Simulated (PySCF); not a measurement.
Gas-phase reaction: 2 (CH3)3SiF = 2 SiH2F + 3 CH2 + C3H8

Computed with PySCF (xtb for GFN2) and rigid-rotor harmonic-oscillator thermochemistry at 1 bar. † marks an energy on the PBE0/def2-TZVP geometry and frequencies; other levels use their own. 6-31G* has spherical d functions here. Open shells (unrestricted): SiH2F (multiplicity 2), CH2 (multiplicity 3); the rest are closed-shell singlets. GFN2 has no spin-polarisation term. SiH2F: computed as isolated molecules; such fragments, hydroxides, amides, oligomers or adducts are transient or little studied in the gas.

LDA/def2-TZVP† gives ΔH°(298 K) = 2071 kJ.

**Question.** What do GFN2-xTB, HF/6-31G*, PBE/def2-TZVP† give?

**Answer.** GFN2-xTB: 1924 kJ; HF/6-31G*: 1311 kJ; PBE/def2-TZVP†: 1803 kJ. For scale, ΔH°(298 K) is 2071 kJ at this level, 1866 kJ at ωB97M-V/def2-TZVP†, and runs from 1286 to 2071 kJ over the 18 levels computed.
